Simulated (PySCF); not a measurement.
Calculation: PBE-D3(BJ)/def2-TZVPD // CAM-B3LYP-D3(BJ)/def2-TZVPD (PySCF). Gas-phase values, no solvent. One relaxed conformer stands for a flexible species; it need not be the lowest. 

Reference species (SMILES): `CC(C)[SiH2][O-]` (C–C–Si–O torsion 62°) (charge -1, multiplicity 1).

```yaml
HOMO: -0.10 eV
```

Changed species: `C=C[SiH2][O-]` (C–C–Si–O torsion 0°) (X = vinyl, proton removed; the reference has X = isopropyl, proton removed).

Question: Give the shifts of the HOMO.

Answer: the HOMO is nearly the same.
